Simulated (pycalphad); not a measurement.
**Effect of Cu content in Al-Cu-Mg-Cr**

CALPHAD calculation (pycalphad, COST 507 light-alloy database (1999)), 1 atm. The data set is of 1999 and partly superseded. The system is extrapolated from its subsystems; higher-order compounds may be missing. Amounts are mole fractions of atoms.

```tsv
alloy	liquidus (K)	first solid	solidus (K)	phases at 770 K
Al-0.18Cu-0.27Mg-0.52Cr (at.%)	1007	AL13CR2	919	fcc 0.97, AL13CR2 0.03
Al-0.55Cu-0.27Mg-0.52Cr (at.%)	1008	AL13CR2	896	fcc 0.97, AL13CR2 0.03
Al-0.73Cu-0.27Mg-0.52Cr (at.%)	1009	AL13CR2	885	fcc 0.97, AL13CR2 0.03
Al-1.46Cu-0.27Mg-0.52Cr (at.%)	1011	AL13CR2	849	fcc 0.97, AL13CR2 0.03
Al-2.19Cu-0.27Mg-0.52Cr (at.%)	1013	AL13CR2	823	fcc 0.95, AL13CR2 0.03, ALCU_THETA 0.02
Al-2.92Cu-0.27Mg-0.52Cr (at.%)	1015	AL13CR2	817	fcc 0.92, ALCU_THETA 0.04, AL13CR2 0.03
```

Database names, with the compositions (at.%) that they take in these runs: AL13CR2: Al 87 Cr 13; ALCU_THETA: Al 67 Cu 32.
